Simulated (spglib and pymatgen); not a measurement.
**Sm2SnS5: one structure**

Space group Pbam (No. 55); a = 7.838 Å, b = 11.421 Å, c = 3.867 Å, α = β = γ = 90.00°

```
atom  site  symmetry       x       y       z
----  ----  --------  ------  ------  ------
Sm      4h       ..m  0.0350  0.3270  0.5000
Sn      2a     ..2/m  0.0000  0.0000  0.0000
S       4h       ..m  0.1705  0.0914  0.5000
S       4g       ..m  0.3287  0.3060  0.0000
S       2c     ..2/m  0.0000  0.5000  0.0000
```

Q: List the spots of the zero-order Laue zone for the beam along [001].

A: one of each Friedel pair, out to 0.39 1/Å (kinematic intensities, thin crystal, no double diffraction; above 0.5 % of the strongest):

| hkl | g (1/Å) | d (Å) | I (%) |
|---|---|---|---|
| 020 | 0.175 | 5.711 | 1.9 |
| 120 | 0.217 | 4.615 | 0.8 |
| 1 -2 0 | 0.217 | 4.615 | 0.8 |
| 200 | 0.255 | 3.919 | 100 |
| 210 | 0.270 | 3.707 | 4.5 |
| 2 -1 0 | 0.270 | 3.707 | 4.5 |
| 130 | 0.292 | 3.425 | 67 |
| 1 -3 0 | 0.292 | 3.425 | 67 |
| 220 | 0.309 | 3.231 | 3.2 |
| 2 -2 0 | 0.309 | 3.231 | 3.2 |
| 230 | 0.366 | 2.731 | 13 |
| 2 -3 0 | 0.366 | 2.731 | 13 |
| 140 | 0.373 | 2.683 | 38 |
| 1 -4 0 | 0.373 | 2.683 | 38 |
| 310 | 0.393 | 2.547 | 21 |
| 3 -1 0 | 0.393 | 2.547 | 21 |

The structure is the DFT-relaxed one (GGA, GGA+U or r2SCAN) of Materials Project entry mp-7355. Worked out with spglib and pymatgen to 0.01 Å.
